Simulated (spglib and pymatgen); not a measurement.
CsTl3O5 in Pnma

```cif
data_Cs4O20Tl12
_chemical_formula_sum 'Cs4 Tl12 O20'
_space_group_name_H-M_alt 'Pnma'
_space_group_IT_number 62
_space_group_name_Hall '-P 2ac 2n'
_cell_length_a 10.26333
_cell_length_b 3.52365
_cell_length_c 17.34013
_cell_angle_alpha 90.000
_cell_angle_beta 90.000
_cell_angle_gamma 90.000
loop_
_atom_site_label
_atom_site_type_symbol
_atom_site_symmetry_multiplicity
_atom_site_Wyckoff_symbol
_atom_site_fract_x
_atom_site_fract_y
_atom_site_fract_z
_atom_site_occupancy
Cs1 Cs 4 c 0.02360 0.25000 0.12410 1
Tl1 Tl 4 c 0.17230 0.25000 0.31870 1
Tl2 Tl 4 c 0.14800 0.75000 0.48790 1
Tl3 Tl 4 c 0.12170 0.25000 0.66040 1
O1 O 4 c 0.01990 0.25000 0.42520 1
O2 O 4 c 0.23540 0.25000 0.55350 1
O3 O 4 c 0.28480 0.25000 0.21140 1
O4 O 4 c 0.23080 0.25000 0.88390 1
O5 O 4 c 0.05300 0.75000 0.27160 1
```

### Question
Decompose the zone-centre vibrations into irreducible representations and say which are IR or Raman active.

### Answer
Point group mmm, 36 atoms in the primitive cell, 108 modes. Γ = 18Ag + 9B1g + 18B2g + 9B3g + 9Au + 18B1u + 9B2u + 18B3u. Acoustic: B1u + B2u + B3u. IR active: 17B1u + 8B2u + 17B3u. Raman active: 18Ag + 9B1g + 18B2g + 9B3g. Silent: 9Au. (Labels as in phonopy's character tables, standard setting.)

### Question
State what symmetry allows for the dielectric, piezoelectric and elastic tensors.

### Answer
- Point group: mmm
- Centre of inversion: yes
- Chiral (Sohncke) group: no
- Spontaneous polarisation: forbidden
- Dielectric tensor: 3 independent; non-zero ε11, ε22, ε33
- Piezoelectric tensor: all zero
- Elastic tensor: 9 independent; non-zero C11, C12, C13, C22, C23, C33, C44, C55, C66

(Cartesian frame: a along x, b in the xy plane; Voigt indices.)

Structure: Materials Project mp-1213568, relaxed with DFT. Analysis: spglib and pymatgen, 0.01 Å.
